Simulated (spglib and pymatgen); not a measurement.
# WOF$_{4}$ in I4

```cif
data_F8O2W2
_chemical_formula_sum 'W2 O2 F8'
_space_group_name_H-M_alt 'I4'
_space_group_IT_number 79
_space_group_name_Hall 'I 4'
_cell_length_a 6.52630
_cell_length_b 6.52630
_cell_length_c 3.94508
_cell_angle_alpha 90.000
_cell_angle_beta 90.000
_cell_angle_gamma 90.000
loop_
_atom_site_label
_atom_site_type_symbol
_atom_site_symmetry_multiplicity
_atom_site_Wyckoff_symbol
_atom_site_fract_x
_atom_site_fract_y
_atom_site_fract_z
_atom_site_occupancy
W1 W 2 a 0.00000 0.00000 0.00142 1
O1 O 2 a 0.00000 0.00000 0.44066 1
F1 F 8 c 0.41527 0.23196 0.42425 1
```

Question: Describe the stacking of atomic layers parallel to (101) and the surface mesh of an ideal cut.

Answer: Surface mesh 5.019 Å × 5.019 Å, angle 98.9°, area 24.88 Å². The stacking repeats (up to a lateral shift) every 3.376 Å. Layers (atoms within 0.1 Å grouped), per mesh:

```tsv
layer	height (Å)	atoms	gap to next (Å)
1	0.00	O	0.73
2	0.73	F	0.62
3	1.35	F	0.56
4	1.91	W F	0.63
5	2.54	F	0.84
```

Structure: Materials Project mp-752955, relaxed with DFT. By spglib and pymatgen, symprec 0.01 Å.
